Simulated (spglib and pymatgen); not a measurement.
Space group C2/c (No. 15); a = 9.720 Å, b = 8.825 Å, c = 5.344 Å, α = γ = 90.00°, β = 107.95°

| atom | site | symmetry | x | y | z |
|---|---|---|---|---|---|
| Na | 4e | 2 | 0.0000 | 0.2991 | 0.2500 |
| Ga | 4e | 2 | 0.0000 | 0.1000 | 0.7500 |
| Si | 8f | 1 | 0.2906 | 0.0907 | 0.2308 |
| O | 8f | 1 | 0.3514 | 0.0085 | 0.0077 |
| O | 8f | 1 | 0.3591 | 0.2574 | 0.3016 |
| O | 8f | 1 | 0.1120 | 0.0784 | 0.1329 |

**Question.** List all atoms of the conventional cell.

**Answer.** 40 atoms, in fractional coordinates:

```csv
atom,x,y,z
Na,0.0000,0.2991,0.2500
Na,0.0000,0.7009,0.7500
Na,0.5000,0.2009,0.7500
Na,0.5000,0.7991,0.2500
Ga,0.0000,0.1000,0.7500
Ga,0.0000,0.9000,0.2500
Ga,0.5000,0.4000,0.2500
Ga,0.5000,0.6000,0.7500
Si,0.2094,0.4093,0.7692
Si,0.2094,0.5907,0.2692
Si,0.2906,0.0907,0.2308
Si,0.2906,0.9093,0.7308
Si,0.7094,0.0907,0.2692
Si,0.7094,0.9093,0.7692
Si,0.7906,0.4093,0.7308
Si,0.7906,0.5907,0.2308
O,0.1486,0.4915,0.9923
O,0.1486,0.5085,0.4923
O,0.3514,0.0085,0.0077
O,0.3514,0.9915,0.5077
O,0.6486,0.0085,0.4923
O,0.6486,0.9915,0.9923
O,0.8514,0.4915,0.5077
O,0.8514,0.5085,0.0077
O,0.1409,0.2426,0.6984
O,0.1409,0.7574,0.1984
O,0.3591,0.2574,0.3016
O,0.3591,0.7426,0.8016
O,0.6409,0.2574,0.1984
O,0.6409,0.7426,0.6984
O,0.8591,0.2426,0.8016
O,0.8591,0.7574,0.3016
O,0.1120,0.0784,0.1329
O,0.1120,0.9216,0.6329
O,0.3880,0.4216,0.8671
O,0.3880,0.5784,0.3671
O,0.6120,0.4216,0.6329
O,0.6120,0.5784,0.1329
O,0.8880,0.0784,0.3671
O,0.8880,0.9216,0.8671
```

Structure: Materials Project mp-6822, relaxed with DFT. Worked out with spglib and pymatgen to 0.01 Å.
